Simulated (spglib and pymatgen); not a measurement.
The cell below is in an arbitrary setting: basis, origin, orientation and order of atoms are not standard.

```xyz
4
Lattice="-1.9947 -1.1516 -6.5936 0.0000 -2.3032 -13.1872 0.0000 -2.3032 6.5936" Properties=species:S:1:pos:R:3 pbc="T T T"
Na    -1.7634    -4.0548   -12.3441
S     -1.7634    -1.7516    -3.9686
S     -1.7634    -4.0548    -7.5326
Tb    -1.7634    -1.7516    -9.0473
```

Question: Find the space group, the conventional cell and the occupied Wyckoff positions.

Answer: Trigonal, point group -3m, Pearson symbol hR4; the primitive cell holds 4 atoms. Sites, in one of the equivalent choices of origin:

Space group R-3m, hexagonal axes (No. 166); a = b = 3.989 Å, c = 19.781 Å, α = β = 90.00°, γ = 120.00°

```csv
atom,site,symmetry,x,y,z
Na,3b,-3m,0.0000,0.0000,0.5000
Tb,3a,-3m,0.0000,0.0000,0.0000
S,6c,3m,0.0000,0.0000,0.2568
```

Structure: Materials Project mp-999126, relaxed with DFT. Worked out with spglib and pymatgen to 0.01 Å.
